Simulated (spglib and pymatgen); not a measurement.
## Ba$_{2}$YbNbO$_{6}$: one structure

```
CELL_PARAMETERS angstrom
      0.00000     4.28820     4.28820
      4.28820     0.00000     4.28820
      4.28820     4.28820     0.00000
ATOMIC_POSITIONS crystal
  Ba 0.25000 0.25000 0.25000
  Ba 0.75000 0.75000 0.75000
  Yb 0.50000 0.50000 0.50000
  Nb 0.00000 0.00000 0.00000
  O  0.76501 0.76501 0.23499
  O  0.23499 0.23499 0.76501
  O  0.23499 0.76501 0.76501
  O  0.76501 0.23499 0.23499
  O  0.76501 0.23499 0.76501
  O  0.23499 0.76501 0.23499
```

### Question
Give the reciprocal lattice vectors (with 2π) and the volume of the Brillouin zone.

### Answer
rows in 1/Å:
```
-0.7326   0.7326   0.7326
 0.7326  -0.7326   0.7326
 0.7326   0.7326  -0.7326
```

Zone volume 1.573 Å⁻³.

### Question
How many irreducible k-points remain of a Γ-centred 5×5×5 mesh, with time reversal?

### Answer
10 of 125.

Coordinates from mp-19751 of the Materials Project (computed, not measured). (spglib and pymatgen; tolerance 0.01 Å.)
